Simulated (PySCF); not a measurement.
Gas-phase reaction: C2H6 + 2 CF4 ⇌ 2 CH3CF3 + 2 F

Computed with PySCF and rigid-rotor harmonic-oscillator thermochemistry at 1 bar. † marks an energy on the PBE0/def2-TZVP geometry and frequencies. MP2 freezes the core. Open shells (unrestricted): F (multiplicity 2, electronic degeneracy 6); the rest are closed-shell singlets. Spin-orbit splitting is ignored; it lowers the true energy and changes the entropy of F. B3LYP is the form with VWN-RPA correlation. MP2 isn't extrapolated to the basis-set limit; its ΔH°(298 K) is 635.2 kJ in def2-SVP and 639.4 kJ in def2-TZVPP. The harmonic model lacks anharmonicity and excited electronic states, which grow with temperature; levels with a mode under 35 cm⁻¹ are left out. Internal rotation in C2H6, CH3CF3 is treated as a harmonic vibration of one conformer, which makes the entropy rough.

ΔH° and ΔS° at 298 K: B3LYP/def2-TZVP† 595 kJ, 143 J/K; MP2/def2-TZVPP† 639 kJ, 143 J/K; PBE/def2-TZVP† 645 kJ, 143 J/K.

With the heat capacities included, give log10 K (1 bar) at 500, 600, 1600, 2000, 2500 K from B3LYP/def2-TZVP†, MP2/def2-TZVPP†, PBE/def2-TZVP†.


| T (K) | B3LYP/def2-TZVP† | MP2/def2-TZVPP† | PBE/def2-TZVP† |
|---|---|---|---|
| 500 | -54.6 | -59.2 | -59.7 |
| 600 | -44.1 | -48.0 | -48.4 |
| 1600 | -11.2 | -12.6 | -12.8 |
| 2000 | -7.2 | -8.3 | -8.5 |
| 2500 | -4.0 | -4.9 | -5.0 |
